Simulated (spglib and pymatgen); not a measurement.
Space group Imma (No. 74); a = 7.295 Å, b = 7.346 Å, c = 10.391 Å, α = β = γ = 90.00°

```json
[
 {"atom": "Cr", "site": "4a", "symmetry": "2/m..", "x": "0.0000", "y": "0.0000", "z": "0.0000"},
 {"atom": "Tl", "site": "4e", "symmetry": "mm2", "x": "0.0000", "y": "0.2500", "z": "0.6180"},
 {"atom": "Ni", "site": "4c", "symmetry": ".2/m.", "x": "0.2500", "y": "0.2500", "z": "0.2500"},
 {"atom": "F", "site": "4e", "symmetry": "mm2", "x": "0.0000", "y": "0.7500", "z": "0.0678"},
 {"atom": "F", "site": "4e", "symmetry": "mm2", "x": "0.0000", "y": "0.2500", "z": "0.3271"},
 {"atom": "F", "site": "16j", "symmetry": "1", "x": "0.1931", "y": "0.0480", "z": "0.1226"}
]
```

List the spots of the zero-order Laue zone for the beam along [112].

one of each Friedel pair, out to 0.77 1/Å (kinematic intensities, thin crystal, no double diffraction; above 0.5 % of the strongest):

```json
[
 {"hkl": "2 -2 0", "g (1/Å)": "0.386", "d (Å)": "2.588", "I (%)": "46"},
 {"hkl": "2 2 -2", "g (1/Å)": "0.432", "d (Å)": "2.317", "I (%)": "0.8"},
 {"hkl": "1 3 -2", "g (1/Å)": "0.472", "d (Å)": "2.120", "I (%)": "10"},
 {"hkl": "3 1 -2", "g (1/Å)": "0.474", "d (Å)": "2.110", "I (%)": "11"},
 {"hkl": "1 -5 2", "g (1/Å)": "0.720", "d (Å)": "1.388", "I (%)": "20"},
 {"hkl": "5 -1 -2", "g (1/Å)": "0.725", "d (Å)": "1.380", "I (%)": "18"},
 {"hkl": "4 -4 0", "g (1/Å)": "0.773", "d (Å)": "1.294", "I (%)": "100"}
]
```

Coordinates from mp-1216839 of the Materials Project (computed, not measured). Worked out with spglib and pymatgen to 0.01 Å.
